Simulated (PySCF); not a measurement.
Gas-phase reaction: 2 Ga₂O + 4 F → 4 GaF + O₂

Energies from PySCF (xtb for GFN2), thermal terms from the rigid-rotor harmonic-oscillator model, ideal gas at 1 bar. † marks an energy on the PBE0/def2-TZVP geometry and frequencies; other levels use their own. CCSD(T) freezes the core. Open shells (unrestricted): F (multiplicity 2, electronic degeneracy 6), O₂ (multiplicity 3); the rest are closed-shell singlets. GFN2 has no spin-polarisation term. Spin-orbit splitting is ignored; it lowers the true energy and changes the entropy of F. Ga: all electrons, no relativistic terms. CCSD(T) isn't extrapolated to the basis-set limit; its ΔH°(298 K) is -964.5 kJ in def2-SVP and -1009.3 kJ in def2-TZVPP. The harmonic model lacks anharmonicity and excited electronic states, which grow with temperature; levels with a mode under 35 cm⁻¹ are left out. Soft modes under 120 cm⁻¹ make the harmonic entropy rough for Ga₂O.

```
level                ΔE electronic, kJ  ΔH°(298 K), kJ  ΔS°(298 K), J/K  ΔG°(2000 K), kJ
-------------------  -----------------  --------------  ---------------  ---------------
BLYP/def2-TZVP†                  -1157           -1155             -100             -899
CCSD(T)/def2-SVP†                 -966            -965             -100             -708
CCSD(T)/def2-TZVPP†              -1011           -1009             -100             -753
GFN2-xTB                         -1037           -1036              -76             -831
ωB97M-V/def2-TZVP†               -1073           -1071             -100             -815
```
ΔH° is lowest at BLYP/def2-TZVP† and highest at CCSD(T)/def2-SVP†. No reference value is set beside these.
